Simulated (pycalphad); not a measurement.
An equivalent pycalphad script:

```python
from pycalphad import Database, equilibrium, calculate, variables as v
import numpy as np
db = Database('COST507.tdb')
comps = ['CR', 'ZN', 'VA']
phases = ['BCC_A2', 'CRZN13', 'CRZN17', 'HCP_ZN', 'LIQUID']
eq = equilibrium(db, comps, phases, {v.X('ZN'): 0.912, v.T: np.arange(1450, 349, -50), v.P: 101325, v.N: 1}, output=['HM', 'SM'])
```

CALPHAD calculation (pycalphad, COST 507 light-alloy database (1999)), 1 atm. No gas phase is included, though pure Zn would boil below 1450 K. The database dates from 1999; later assessments differ in places, in temperatures and in the compounds included. Amounts are mole fractions of atoms. Kinetics are ignored, which matters at the lower temperatures.

Results at three of the temperatures:

```
T = 1300.00 K, P = 101325 Pa, N = 1 mol of atoms
G = -84078 J/mol, H = 40235 J/mol, S = 95.63 J/(mol K)  (SER reference)
chemical potentials (J/mol): Cr -55303, Zn -86855
phase             fraction      x(Cr)      x(Zn)
LIQUID              1.0000     0.0880     0.9120
```

```
T = 900.00 K, P = 101325 Pa, N = 1 mol of atoms
G = -48685 J/mol, H = 24346 J/mol, S = 81.15 J/(mol K)  (SER reference)
chemical potentials (J/mol): Cr -31248, Zn -50368
phase             fraction      x(Cr)      x(Zn)
LIQUID              0.9224     0.0113     0.9887
BCC_A2              0.0776     1.0000   4.49e-05
```

```
T = 700.00 K, P = 101325 Pa, N = 1 mol of atoms
G = -33868 J/mol, H = 10276 J/mol, S = 63.06 J/(mol K)  (SER reference)
chemical potentials (J/mol): Cr -21394, Zn -35072
phase             fraction      x(Cr)      x(Zn)
CRZN13              0.9822     0.0714     0.9286
BCC_A2              0.0178     1.0000    4.8e-05
```

Changes of the phase set, refined by bisection:

| T (K) | phases above | phases below |
|---|---|---|
| 1286.8 | liquid | bcc + liquid |
| 763 ± 1 | bcc + liquid | bcc + CRZN13 |

Database names, with the compositions (at.%) that they take in these runs: CRZN13: Zn 93 Cr 7. BCC_A2 is bcc.
